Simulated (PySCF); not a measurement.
Gas-phase reaction: 2 AlF₃.NH₃ + 4 N = Al₂F₆ + 3 N₂H₂

Energies from PySCF, thermal terms from the rigid-rotor harmonic-oscillator model, ideal gas at 1 bar. S°(298 K) at PBE0/def2-TZVP differs from the NASA 1993 table for Al₂F₆ (+7 J/mol/K); whether the harmonic model or the table's entry is off was not settled. † marks an energy on the PBE0/def2-TZVP geometry and frequencies. CCSD(T) freezes the core. Open shells (unrestricted): N (multiplicity 4); the rest are closed-shell singlets. B3LYP is the form with VWN-RPA correlation. Adducts (AlF₃.NH₃) have no counterpoise correction, and HF, PBE, BLYP, B3LYP and PBE0 lack dispersion. AlF₃.NH₃: computed as isolated molecules; such fragments, hydroxides, amides, oligomers or adducts are transient or little studied in the gas. CCSD(T) isn't extrapolated to the basis-set limit. The harmonic model lacks anharmonicity and excited electronic states, which grow with temperature; levels with a mode under 35 cm⁻¹ are left out. Soft modes under 120 cm⁻¹ make the harmonic entropy rough for AlF₃.NH₃, Al₂F₆.

ΔH° and ΔS° at 298 K: B3LYP/def2-TZVP† -1108 kJ, -267 J/K; BLYP/def2-TZVP† -1217 kJ, -267 J/K; CCSD(T)/def2-SVP† -921 kJ, -267 J/K; HF/def2-TZVP† -63 kJ, -267 J/K.

Task: With the heat capacities included, give log10 K (1 bar) at 600, 1000, 1200, 1600, 2000 K from B3LYP/def2-TZVP†, BLYP/def2-TZVP†, CCSD(T)/def2-SVP†, HF/def2-TZVP†.

Result: 
```tsv
T (K)	B3LYP/def2-TZVP†	BLYP/def2-TZVP†	CCSD(T)/def2-SVP†	HF/def2-TZVP†
600	82.0	91.5	65.8	-8.9
1000	42.8	48.5	33.0	-11.8
1200	32.9	37.6	24.7	-12.6
1600	20.4	24.0	14.3	-13.7
2000	12.9	15.8	8.0	-14.4
```
